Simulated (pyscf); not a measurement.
[HO–Al–Cl]• (SMILES [OH][Al][Cl]), doublet

Gas-phase minimum from PySCF at ωB97X-D3(BJ)/def2-SVP, one conformer. Other isomers of [HO–Al–Cl]• were not searched in full and may lie lower. 

```
Al
O 1 1.7006
H 2 0.9612 1 126.94
Cl 1 2.1194 2 119.83 3 0.43
```
Charge 0, spin multiplicity 2.

Properties at ωB97X-D3(BJ)/def2-SVP:

* **Harmonic wavenumbers, unscaled**: 182, 318, 476, 538, 885, 3958 cm⁻¹
* **Zero-point energy**: 9.1 kcal/mol
* **Rotational symmetry number**: 1
* **Entropy of this conformer at 298 K and 1 atm, rigid rotor and harmonic oscillator, modes under 100 cm⁻¹ raised to 100**: 291.9 J/(mol K)
* **Dipole moment**: 0.87 D
* **Spin expectation value S2**: 0.751

Single-point totals, which compare only within one level (frozen core for MP2 and CC):

```tsv
level	total energy (hartree)
ωB97X-D3(BJ)/def2-TZVP	-778.63081
PBE/def2-TZVP	-778.19400
r²SCAN/def2-TZVP	-778.50726
B3LYP-D3(BJ)/def2-TZVP	-778.63964
PBE0-D3(BJ)/def2-TZVP	-778.25402
M06-2X/def2-TZVP	-778.53944
ωB97M-D3(BJ)/def2-TZVP	-778.70111
UHF/def2-TZVPP	-777.02452
MP2/def2-TZVPP	-777.50715
CCSD/def2-TZVPP	-777.52715
CCSD(T)/def2-TZVPP	-777.54661
```

Soft torsions are taken as harmonic, which can shift the entropy by several J/(mol K). The CCSD(T) − MP2 part came from the unnamed code, without density fitting, on the same reference.
